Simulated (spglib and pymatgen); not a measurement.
Space group P6₃mc (No. 186); a = b = 3.364 Å, c = 16.786 Å, α = β = 90.00°, γ = 120.00°

```json
[
 {"atom": "Sc", "site": "2a", "symmetry": "3m.", "x": "0.0000", "y": "0.0000", "z": "0.0011"},
 {"atom": "Al", "site": "2b", "symmetry": "3m.", "x": "0.3333", "y": "0.6667", "z": "0.3718"},
 {"atom": "Al", "site": "2b", "symmetry": "3m.", "x": "0.3333", "y": "0.6667", "z": "0.1300"},
 {"atom": "Al", "site": "2b", "symmetry": "3m.", "x": "0.6667", "y": "0.3333", "z": "0.2567"},
 {"atom": "C", "site": "2b", "symmetry": "3m.", "x": "0.3333", "y": "0.6667", "z": "0.2501"},
 {"atom": "C", "site": "2b", "symmetry": "3m.", "x": "0.6667", "y": "0.3333", "z": "0.4104"},
 {"atom": "C", "site": "2b", "symmetry": "3m.", "x": "0.6667", "y": "0.3333", "z": "0.0839"}
]
```

All Al atoms are moved by 0.15 Å along [010], the rest is kept.

### Question
Which space group has the crystal after this change?

### Answer
Monoclinic, point group m (order 2, from 12), Pearson symbol mS28. (No energy is implied.) Sites in one of the equivalent settings:

Space group Cc (No. 9); a = 3.364 Å, b = 5.827 Å, c = 16.786 Å, α = β = γ = 90.00°

| atom | site | symmetry | x | y | z |
|---|---|---|---|---|---|
| Sc | 4a | 1 | 0.0000 | 0.0000 | 0.0011 |
| Al | 4a | 1 | 0.0446 | 0.3333 | 0.3718 |
| Al | 4a | 1 | 0.0446 | 0.3333 | 0.1300 |
| Al | 4a | 1 | 0.0446 | 0.6667 | 0.2567 |
| C | 4a | 1 | 0.0000 | 0.3333 | 0.2501 |
| C | 4a | 1 | 0.0000 | 0.6667 | 0.4104 |
| C | 4a | 1 | 0.0000 | 0.6667 | 0.0839 |

Coordinates from mp-568400 of the Materials Project (computed, not measured). Worked out with spglib and pymatgen to 0.01 Å.
